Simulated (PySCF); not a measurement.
Gas-phase reaction: SiH2(NH2)2 + 2 SiH3 = trisilylamine + NH3

Method: PySCF energies plus ideal-gas RRHO corrections (1 bar). † marks an energy on the PBE0/def2-TZVP geometry and frequencies; other levels use their own. CCSD(T) freezes the core. 6-31G* has spherical d functions here. Open shells (unrestricted): SiH3 (multiplicity 2); the rest are closed-shell singlets. SiH2(NH2)2: computed as isolated molecules; such fragments, hydroxides, amides, oligomers or adducts are transient or little studied in the gas. CCSD(T) isn't extrapolated to the basis-set limit.

```csv
level,"ΔH°(298 K), kJ"
CCSD(T)/def2-SVP†,[?]
HF/6-31G*,[?]
PBE/def2-SVP,[?]
PBE0/def2-SVP†,-325
LDA/def2-TZVP†,-372
ωB97X-V/def2-TZVP†,-374
```

Complete the blanks.


- CCSD(T)/def2-SVP†, ΔH°(298 K), kJ: -346
- HF/6-31G*, ΔH°(298 K), kJ: -279
- PBE/def2-SVP, ΔH°(298 K), kJ: -318
